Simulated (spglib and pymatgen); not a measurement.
Space group Cmce (No. 64); a = 15.689 Å, b = 7.719 Å, c = 17.079 Å, α = 90.00°, β = 90.00°, γ = 90.00°

```csv
atom,site,symmetry,x,y,z
Mn,8e,.2.,0.2500,0.1470,0.2500
Tl,8d,2..,0.3506,0.0000,0.0000
Tl,8f,m..,0.0000,0.0880,0.3191
As,16g,1,0.3832,0.4682,0.1072
S,16g,1,0.2195,0.1709,0.1037
S,16g,1,0.1375,0.3929,0.2647
S,8f,m..,0.0000,0.1553,0.1196
```

**Question.** Decompose the zone-centre vibrations into irreducible representations and say which are IR or Raman active.

**Answer.** Point group mmm, 40 atoms in the primitive cell, 120 modes. Γ = 15Ag + 15B1g + 14B2g + 16B3g + 13Au + 17B1u + 16B2u + 14B3u. Acoustic: B1u + B2u + B3u. IR active: 16B1u + 15B2u + 13B3u. Raman active: 15Ag + 15B1g + 14B2g + 16B3g. Silent: 13Au. (Labels as in phonopy's character tables, standard setting.)

The structure is the DFT-relaxed one (GGA, GGA+U or r2SCAN) of Materials Project entry mp-557979. By spglib and pymatgen, symprec 0.01 Å.
